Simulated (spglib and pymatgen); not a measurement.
Simulated powder pattern, Co Kα, λ = 1.79026 Å (kinematic, ideal powder, no thermal factors, no anomalous dispersion; the 14 strongest lines at most, above 1 %, up to 2θ = 90°):

```tsv
2θ (°)	I/Imax (%)
29.47	22
42.17	46
47.43	60
52.29	100
61.16	3.5
69.34	5.1
77.09	1.1
80.87	13
84.61	55
```

Q: To which candidate does the pattern belong?
A. Mo3Os, Pm-3n (No. 223), a = b = c = 4.9763 Å, α = β = γ = 90.00°
B. Sb2Os, Pnnm (No. 58), a = 5.9654 Å, b = 6.7235 Å, c = 3.2431 Å, α = β = γ = 90.00°
C. MoP, P-6m2 (No. 187), a = b = 3.2348 Å, c = 3.1823 Å, α = β = 90.00°, γ = 120.00°
D. Ga3Os, P4₂/mnm (No. 136), a = b = 6.4860 Å, c = 6.7948 Å, α = β = γ = 90.00°

A: A, Mo3Os, Pm-3n (No. 223), a = b = c = 4.9763 Å, α = β = γ = 90.00°

Other candidates: Sb2Os, DFT-relaxed, Materials Project mp-2695; MoP, DFT-relaxed, Materials Project mp-219; Ga3Os, DFT-relaxed, Materials Project mp-570844.

The structure is the DFT-relaxed one (GGA, GGA+U or r2SCAN) of Materials Project entry mp-801. By spglib and pymatgen, symprec 0.01 Å.
